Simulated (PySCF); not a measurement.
Gas-phase reaction: 2 GeHF3 + H2 → 2 GeH2F2 + F2

Method: PySCF energies plus ideal-gas RRHO corrections (1 bar). † marks an energy on the PBE0/def2-TZVP geometry and frequencies; other levels use their own. CCSD(T) freezes the core. 6-31G* has spherical d functions here. All species are closed-shell singlets. B3LYP is the form with VWN-RPA correlation. Ge: all electrons, no relativistic terms. GeHF3, GeH2F2: computed as isolated molecules; such fragments, hydroxides, amides, oligomers or adducts are transient or little studied in the gas. CCSD(T) isn't extrapolated to the basis-set limit; its ΔH°(298 K) is 637.0 kJ in def2-SVP and 662.1 kJ in def2-TZVPP. The harmonic model lacks anharmonicity and excited electronic states, which grow with temperature; levels with a mode under 35 cm⁻¹ are left out.

ΔH° and ΔS° at 298 K: B3LYP/def2-TZVP† 642 kJ, 37 J/K; CCSD(T)/def2-TZVPP† 662 kJ, 37 J/K; HF/6-31G* 672 kJ, 39 J/K; HF/def2-TZVP† 703 kJ, 37 J/K.

Problem. With the heat capacities included, give log10 K (1 bar) at 500, 600, 1200, 1600, 2500 K from B3LYP/def2-TZVP†, CCSD(T)/def2-TZVPP†, HF/6-31G*, HF/def2-TZVP†.

Solution. 
| T (K) | B3LYP/def2-TZVP† | CCSD(T)/def2-TZVPP† | HF/6-31G* | HF/def2-TZVP† |
|---|---|---|---|---|
| 500 | -65.2 | -67.4 | -68.3 | -71.6 |
| 600 | -54.1 | -55.9 | -56.7 | -59.5 |
| 1200 | -26.5 | -27.4 | -27.7 | -29.2 |
| 1600 | -19.6 | -20.3 | -20.5 | -21.6 |
| 2500 | -12.1 | -12.6 | -12.7 | -13.4 |
